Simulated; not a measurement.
**Worked example: self-consistent single point of Al2Cu (P1, 3 atoms in the cell) in the unnamed code**

Method of the run: LDA (PW92), PAW files made with PBE (plane waves; the unnamed code).

The input file:

Input for the unnamed code:
```yaml
crystal:
  lattice:
    - [4.105180, 0.000000, 0.000000]
    - [0.000000, 4.105180, 0.000000]
    - [0.000000, 0.000000, 2.891310]
  atoms:
    - { symbol: Al, position: [0.513855, 0.000990, 0.483249] }
    - { symbol: Al, position: [-0.023203, 0.520512, 0.502821] }
    - { symbol: Cu, position: [0.009348, -0.021502, 0.013929] }
kpoints:
  mp_grid: { grid: [7, 7, 10] }
hamiltonian:
  xc: lda
  pseudopotentials: { paw: { folder: ./paw }, kind: paw }
scf:
  occupations: { method: gaussian, width: 0.1 }
output:
  forces: true
  eigenvalues: true
  stress: true
```

Output, abridged:

```
WARN basis.ecutwfc = 420 eV, the default
Pseudopotentials: kind: paw
Pseudopotential: Al, paw, valence charge 3
Pseudopotential: Cu, paw, valence charge 19
Crystal: 3 atoms, lattice volume = 48.726 Å³
Basis set: ecut = 420 eV, 945 PW (Γ)
Bands: 17, of which v1, the nominal top of the filled ones, is band 13 counted from 1 (12 counted from 0)
Symmetry: 1 space group operations
Space group: P1 (ITA 1), of the structure as read, at distance tolerance 3.7e-5 Å
k-points: 246 of 490 (time reversal used)
PAW frozen core: Al, regenerated for the run's functional, and the local potential with it
PAW frozen core: Cu, regenerated for the run's functional, and the local potential with it
Initial density: superposition of atomic densities (chi_scale 0.1, normalization cell, long waves kept (reshape's long-wave potential 0.00 eV rms))
Initial wavefunctions: pseudopotential atomic-orbital guess
Eigensolver: davidson
Functional: x = slater, c = lda
SCF iter   1: F=—  HF=-7584.816744 eV  |F-HF|=—  |Δ(HF+E_count)|=         —  Δρ=3.05e-1  dr2=3.14e1  ethr=3.10e-3  ⟨swp⟩=5.3  Hψ=20324  notcnv=0
all-band conjugate gradients solve this SCF's bands
preconditioner: auto → Kerker (q_TF=auto, 2.441 Å⁻¹)
SCF iter   2: F=—  HF=-7582.093156 eV  |F-HF|=—  |Δ(HF+E_count)|=    2.72e0  Δρ=9.98e-2  dr2=4.09e0  ethr=3.10e-3  ⟨swp⟩=2.0  Hψ=10252  notcnv=0  defer=82
SCF iter   3: F=—  HF=-7581.574484 eV  |F-HF|=—  |Δ(HF+E_count)|=   5.19e-1  Δρ=4.53e-2  dr2=9.63e-1  ethr=3.10e-3  ⟨swp⟩=2.0  Hψ=7050  notcnv=0  defer=81
SCF iter   4: F=—  HF=-7581.450207 eV  |F-HF|=—  |Δ(HF+E_count)|=   1.24e-1  Δρ=1.10e-2  dr2=8.80e-2  ethr=3.10e-3  ⟨swp⟩=2.3  Hψ=5530  notcnv=0  defer=81
SCF iter   5: F=—  HF=-7581.439871 eV  |F-HF|=—  |Δ(HF+E_count)|=   1.03e-2  Δρ=9.19e-4  dr2=3.02e-4  ethr=3.52e-4  ⟨swp⟩=2.9  Hψ=8799  notcnv=0  defer=76
SCF iter   6: F=—  HF=-7581.440123 eV  |F-HF|=—  |Δ(HF+E_count)|=   2.52e-4  Δρ=3.02e-4  dr2=6.94e-5  ethr=1.21e-6  ⟨swp⟩=2.0  Hψ=7192  notcnv=0  defer=76
SCF iter   7: F=—  HF=-7581.440096 eV  |F-HF|=—  |Δ(HF+E_count)|=   2.76e-5  Δρ=6.07e-5  dr2=2.43e-6  ethr=2.78e-7  ⟨swp⟩=2.1  Hψ=6143  notcnv=0  defer=76
SCF iter   8: F=—  HF=-7581.440095 eV  |F-HF|=—  |Δ(HF+E_count)|=   1.02e-6  Δρ=2.49e-5  dr2=3.23e-7  ethr=9.71e-9  ⟨swp⟩=2.7  Hψ=7204  notcnv=0  defer=76
SCF iter   9: F=-7581.440095 eV  HF=-7581.440095 eV  |F-HF|=9.22e-9  |Δ(HF+E_count)|=   2.06e-8  Δρ=5.94e-6  dr2=2.47e-8  ethr=4.00e-10  ⟨swp⟩=5.8  Hψ=16276  notcnv=0
SCF 1 converged in 9 iterations: F = -7581.440095 eV  dr2 = 2.47e-8
SCF converged after 9 iterations
Free energy (F): -7581.440095 eV
Harris-Foulkes:  -7581.440095 eV  (|F-HF|=9.22e-9)
Internal energy: -7581.433081 eV  (E = F + TS)
E sigma→0 (E₀):  -7581.436588 eV
Entropy (-TS):   -0.007014 eV (-2.338 meV/atom)
Fermi energy:    8.895949 eV
--- Per-component energies (eV) ---
  E_band       = -504.032616
  E_kinetic    = 309.395180
  E_local      = -6648.912434  (includes V_loc(G=0)·N_el)
  E_nonlocal   = 909.236276
  E_hartree    = 2910.163246
  E_xc         = -144.273637
  E_vxc        = -149.086851  (∫ρ·V_xc dr)
  E_paw        = -2633.004142  (= ΣΔE_a)
  E_vpaw       = -745.001894  (= ΣTr[D̂ρ^β])
  E_aug_tail   = 0.000813  (compensation charges beyond the density's cutoff)
  E_ewald      = -2284.599477
  E_core_change = 0.561094  (= ΣΔE_core)
  E_smearing   = -0.007014  (= −TS)
  E_closure    = -0.000000  (closes the sum)
  Σ components = -7581.440095   (vs F -7581.440095, Δ=0.00e0)
--- Forces (eV/Å), atoms counted from 1 ---
  atom   1  Al    -0.43057020     0.19127623     0.22565318
  atom   2  Al     0.28923756    -1.21152148     0.08778263
  atom   3  Cu     0.14131665     1.02023285    -0.31343318
  max |Σ_I F_I| component: 1.60e-5 eV/Å
--- Stress (GPa, compression-positive) ---
       -4.118944      -0.387590      -0.115288
       -0.387590      -2.930172      -0.407454
       -0.115288      -0.407454      -3.562941
  P = ⅓ Tr σ = -3.5374 GPa (-35.374 kbar)
  The stress holds the Pulay correction. Without it, at fixed plane waves, as pw.x and ABINIT print it: P = -3.5769 GPa
--- Band table (eV; the first three rows and the last of 246) ---
  k-point 0: bands = ["-104.2664", "-62.0841", "-62.0704", "-62.0502", "-1.5587", "3.5248", "4.0204", "4.6797", "4.8556", "4.8874", "6.6230", "6.6695", "8.8397", "9.7977", "14.8366", "15.0563", "15.1627"]
  k-point 1: bands = ["-104.2664", "-62.0840", "-62.0703", "-62.0514", "-1.3780", "3.5853", "4.0866", "4.6657", "4.7275", "4.7331", "6.9300", "6.9697", "8.9393", "9.9044", "12.6904", "15.2271", "15.3177"]
  k-point 2: bands = ["-104.2662", "-62.0838", "-62.0700", "-62.0546", "-0.8405", "3.7450", "4.2230", "4.4115", "4.4406", "4.7513", "7.6755", "7.7095", "9.2520", "9.8987", "10.4792", "15.6276", "15.7196"]
  k-point 245: bands = ["-104.2664", "-62.0841", "-62.0703", "-62.0514", "0.1321", "1.8985", "3.9684", "4.4363", "4.6330", "4.7387", "4.8749", "6.9631", "9.0587", "12.0928", "13.2125", "14.4723", "16.0829"]
```

The run converged in 9 iterations.

The starting cell comes from a database of computed structures (which also holds hypothetical and non-ambient phases and stackings), without a prior relaxation at this level. Its atoms were displaced at random from the sites of space group no. 123. Spin polarisation is off. With a pressure of about -4 GPa the cell is away from its equilibrium volume at this level. Forces in this geometry exceed 1 eV/Å. The unnamed code's pressure includes its estimate of the finite-basis (Pulay) stress.

Cost on one core of a shared machine: roughly 40 s.
